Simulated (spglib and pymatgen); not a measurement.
The cell below is in an arbitrary setting: basis, origin, orientation and order of atoms are not standard.

```cif
data_F18Mg6Rb6
_chemical_formula_sum 'F18 Mg6 Rb6'
_space_group_name_H-M_alt 'P 1'
_space_group_IT_number 1
_cell_length_a 14.18328
_cell_length_b 15.33180
_cell_length_c 15.33180
_cell_angle_alpha 38.401
_cell_angle_beta 22.318
_cell_angle_gamma 22.318
loop_
_space_group_symop_operation_xyz
  'x, y, z'
loop_
_atom_site_label
_atom_site_type_symbol
_atom_site_fract_x
_atom_site_fract_y
_atom_site_fract_z
_atom_site_occupancy
F1 F 0.68141 0.94626 0.06706 1
F2 F 0.02193 0.94626 0.06706 1
F3 F 0.67959 0.61414 0.90100 1
F4 F 0.34985 0.26013 0.25500 1
F5 F 0.18141 0.11232 0.90100 1
F6 F 0.17959 0.94626 0.56888 1
F7 F 0.51829 0.61414 0.40282 1
F8 F 0.01829 0.44808 0.56888 1
F9 F 0.91004 0.26013 0.69481 1
F10 F 0.52193 0.11232 0.90100 1
F11 F 0.78965 0.82033 0.25500 1
F12 F 0.17777 0.61414 0.40282 1
F13 F 0.52011 0.94626 0.56888 1
F14 F 0.02011 0.61414 0.90100 1
F15 F 0.84985 0.30026 0.21487 1
F16 F 0.41004 0.74007 0.21487 1
F17 F 0.67777 0.44808 0.56888 1
F18 F 0.28965 0.30026 0.77507 1
Mg1 Mg 0.25271 0.11353 0.40161 1
Mg2 Mg 0.59985 0.78020 0.73494 1
Mg3 Mg 0.44699 0.11353 0.40161 1
Mg4 Mg 0.94699 0.44687 0.06827 1
Mg5 Mg 0.09985 0.78020 0.73494 1
Mg6 Mg 0.75271 0.44687 0.06827 1
Rb1 Rb 0.84985 0.78020 0.73494 1
Rb2 Rb 0.34985 0.78020 0.73494 1
Rb3 Rb 0.69774 0.11353 0.40161 1
Rb4 Rb 0.50196 0.44687 0.06827 1
Rb5 Rb 0.00196 0.11353 0.40161 1
Rb6 Rb 0.19774 0.44687 0.06827 1
```

Task: Reduce this cell to its standard setting and name the space group.

Result: Hexagonal, point group 6/mmm, Pearson symbol hP30; the primitive cell holds 30 atoms. Sites, in one of the equivalent choices of origin:

Space group P6₃/mmc (No. 194); a = b = 5.822 Å, c = 14.183 Å, α = β = 90.00°, γ = 120.00°

```
atom  site  symmetry       x       y       z
----  ----  --------  ------  ------  ------
Rb      2b      -6m2  0.0000  0.0000  0.2500
Rb      4f       3m.  0.3333  0.6667  0.0979
Mg      2a      -3m.  0.0000  0.0000  0.0000
Mg      4f       3m.  0.6667  0.3333  0.1529
F       6h       mm2  0.5201  0.0401  0.2500
F      12k       .m.  0.3321  0.1661  0.0797
```

The structure is the DFT-relaxed one (GGA, GGA+U or r2SCAN) of Materials Project entry mp-541813. Worked out with spglib and pymatgen to 0.01 Å.
